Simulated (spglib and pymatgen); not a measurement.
YbAgBi: hexagonal, a = 4.8781 Å, b = 4.8781 Å, c = 7.8213 Å, α = 90.00°, β = 90.00°, γ = 120.00°.

Question: Compute d for (201) and (120) and their interplanar angle.

Answer: d(201) = 2.039 Å, d(120) = 1.597 Å, angle between normals 43.1°; both lie in the zone [-2 1 4].

Question: Compute d for (130) and (231) and their interplanar angle.

Answer: d(130) = 1.172 Å, d(231) = 0.962 Å, angle between normals 11.8°; both lie in the zone [3 -1 -3].

Question: Compute d for (-2 1 3) and (312) and their interplanar angle.

Answer: d(-2 1 3) = 1.781 Å, d(312) = 1.122 Å, angle between normals 107.9°; both lie in the zone [-1 13 -5].

The structure is the DFT-relaxed one (GGA, GGA+U or r2SCAN) of Materials Project entry mp-1071555. Worked out with spglib and pymatgen to 0.01 Å.
